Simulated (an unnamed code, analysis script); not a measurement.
# Turning one moment of CuF2: two constants from two angles

Does a Heisenberg term describe CuF2? Work out the constants by hand from 90° and 180°, and test them at other angles.

Calculated with the unnamed code; PBEsol with U = 6 eV on Cu d (ortho-atomic projectors), PAW set soft_1 (files made for PBE).

**1. Starting point**

Symmetry: P2_1/c, No. 14, monoclinic system. Conventional cell: a = 3.320 Å, b = 4.540 Å, c = 5.343 Å, α = 90.00°, β = 121.44°, γ = 90.00°. Nearest to Cu lie 6 F at 1.91 to 2.31 Å. Nearest to F lie 3 Cu at 1.91 to 2.31 Å. Farther neighbours and most contacts between anions are not listed.

Structure file:

```cif
data_structure
_symmetry_space_group_name_H-M 'P2_1/c'
_symmetry_Int_Tables_number 14
_cell_length_a 3.3200
_cell_length_b 4.5400
_cell_length_c 5.3433
_cell_angle_alpha 90.000
_cell_angle_beta 121.437
_cell_angle_gamma 90.000
_cell_volume 68.72
loop_
_atom_site_label
_atom_site_type_symbol
_atom_site_symmetry_multiplicity
_atom_site_Wyckoff_symbol
_atom_site_fract_x
_atom_site_fract_y
_atom_site_fract_z
_atom_site_occupancy
Cu1 Cu 2 a 0.00000 0.00000 0.00000 1
F1 F 4 e 0.25600 0.30000 0.30000 1
```

The cell of this run holds 6 atoms, 2 of them with a starting moment; values «a cell» refer to the cell of the run in question.

**2. One of the runs**

Contents of input.yaml:

```yaml
crystal:
  lattice:
    - [3.32, 0.0, 0.0]
    - [0.0, 4.54, 0.0]
    - [-2.7868682953, 0.0, 4.5589330534]
  atoms:
    - { symbol: Cu, position: [0.0, 0.0, 0.0], spin: 0.76, spin_axis: [0.0, 0.0, 1.0] }
    - { symbol: Cu, position: [0.0, 0.5, 0.5], spin: 0.76, spin_axis: [0.0, 0.0, -1.0] }
    - { symbol: F, position: [0.256, 0.3, 0.3] }
    - { symbol: F, position: [0.744, 0.8, 0.2] }
    - { symbol: F, position: [0.744, 0.7, 0.7] }
    - { symbol: F, position: [0.256, 0.2, 0.8] }
kpoints:
  mp_grid: { grid: [6, 4, 4] }
hamiltonian:
  xc: pbesol
  hubbard:
    projectors: ortho-atomic
    sites: [{ species: Cu, l: d, u_eff: 6.0 }]
  pseudopotentials: { kind: paw, paw: { folder: soft_1 }, xc_functional: pbe }
scf:
  occupations: { method: fermi_dirac, width: 0.05 }
  max_iter: 120
  convergence: { dr2_threshold: 1.0e-08 }
basis:
  ecutwfc: 420.0
magnetization:
  noncollinear: true
magnetic_configurations:
  lock: { kind: ray, floor_fraction: 0.25 }
  seed: rotate
  angular_fan:
    site: 1
    rotation_axis: [0, 1, 0]
    angles_deg: [0, 30, 60, 90, 135, 180]
checkpoint:
  read: start
```

The run is started by

```bash
dft run input.yaml --threads 4 --pin off --max-ram 8192MiB --backend cpu --events-out ev --progress --plain --runs-dir out
```

Numbers of over 12 decimals in the logs are rounded to 6 here.

The log of the run:

```text
[...]
fan1.90                  converged     -16375.2921504                   +23.610     6.75e-5       3.23e-2      1    0     2
  fan1.135                 converged     -16375.2737291                   +42.009     3.69e-4       2.46e-2      1    0     2
  fan1.180                 converged     -16375.2656136                   +50.143    1.19e-15      2.38e-15      0    0     2
  no lower state was looked for behind 7 of the runs: none is made under a magnetisation constraint held to the close
[key lines of the parts left out:]
SCF converged after 2 iterations
Magnetization: |M| = 0.0000 μB,  M = (+0.0000, +0.0000, +0.0000) μB
Free energy (F): -16375.315756 eV
Fermi energy:    5.696137 eV
```

It took 3.8 min on 4 threads of Arm Neoverse V2, shared host; peak memory 0.86 GiB; 15 min of CPU time.

**3. The energies**

The batch turns atom 1 of the input (counted from 0, Cu) about y, from the antiferromagnetic reference. Energies are those of the cell, corrected to the locked directions.

| angle θ (°) | E (meV) | turned moment (μB) |
| --- | --- | --- |
| 0 | 0.00 | 0.763 |
| 30 | ? | 0.764 |
| 60 | 11.49 | 0.767 |
| 90 | 23.61 | 0.772 |
| 135 | 42.01 | 0.781 |
| 180 | 50.14 | 0.785 |

Wanted: E at 30°.

**4. Two constants**

A bilinear term goes as cos θ and a biquadratic one as cos²θ, so E(θ) = A (1 − cos θ) + B sin²θ. At 180° the sine vanishes: A = E(180°)/2 = 50.14/2 = 25.070 meV. At 90°, E = A + B, so B = 23.61 − (25.070) = -1.460 meV.

| θ (°) | from A and B (meV) | computed (meV) |
| --- | --- | --- |
| 60 | 11.44 | 11.49 |
| 135 | 42.07 | 42.01 |

At 30°: 25.070 × 0.1340 + (-1.460) × 0.2500 = 2.994 meV.

**5. Outcome**

```
A                : 25.1 meV
B                : -1.46 meV
predicted at 30° : 2.99 meV
computed at 30°  : 3.02 meV
```

The two constants predict 2.994 meV, and the batch gave 3.02 meV. |B| is 5.8 % of |A|, so a Heisenberg term alone is not enough. A > 0: the reference is the lower of the two collinear ends. With two magnetic atoms a cell and E = −Σ J e·e over ordered pairs, A = 2 s J_sum with s = -1 for the reference, so the couplings of one atom to all images of the other sum to -12.5 meV. Couplings of the turned atom to its own images don't enter, and spin–orbit coupling is switched off. The reference is the best of 2 collinear starts, and the real order can be another.

[Logs and program files are shortened in this print: banners, set-up blocks, solver, clock and traceback lines can be left out without a mark of their own.]

[Logs are printed without paths, hosts, clocks, repeated set-up lines and the standing remarks that a program may print on its own settings, such as how far it seeks lower states.]

[Hosts, paths, dates, database ids (printed as entryN), source tags and the programs' standing remarks are cut or masked in the printed files.]
